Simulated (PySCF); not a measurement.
Gas-phase reaction: GaCl3 + GaF ⇌ 2 GaCl + ClF

Energies from PySCF (xtb for GFN2), thermal terms from the rigid-rotor harmonic-oscillator model, ideal gas at 1 bar. † marks an energy on the PBE0/def2-TZVP geometry and frequencies; other levels use their own. CCSD(T) freezes the core. 6-31G* has spherical d functions here. All species are closed-shell singlets. B3LYP is the form with VWN-RPA correlation. Ga: all electrons, no relativistic terms. CCSD(T) isn't extrapolated to the basis-set limit.

```csv
level,"ΔH°(298 K), kJ"
B3LYP/6-31G*,434
B3LYP/def2-TZVP†,(withheld)
BLYP/def2-TZVP†,412
CCSD(T)/def2-TZVPP†,(withheld)
GFN2-xTB,503
HF/6-31G*,489
M06-2X/def2-TZVP†,(withheld)
PBE/def2-TZVP†,445
PBE0/def2-QZVP†,(withheld)
PBE0/def2-SVP†,498
ωB97M-V/def2-TZVP†,476
```

### Question
Fill in the missing entries.

### Answer

- B3LYP/def2-TZVP†, ΔH°(298 K), kJ: 443
- CCSD(T)/def2-TZVPP†, ΔH°(298 K), kJ: 501
- M06-2X/def2-TZVP†, ΔH°(298 K), kJ: 503
- PBE0/def2-QZVP†, ΔH°(298 K), kJ: 475
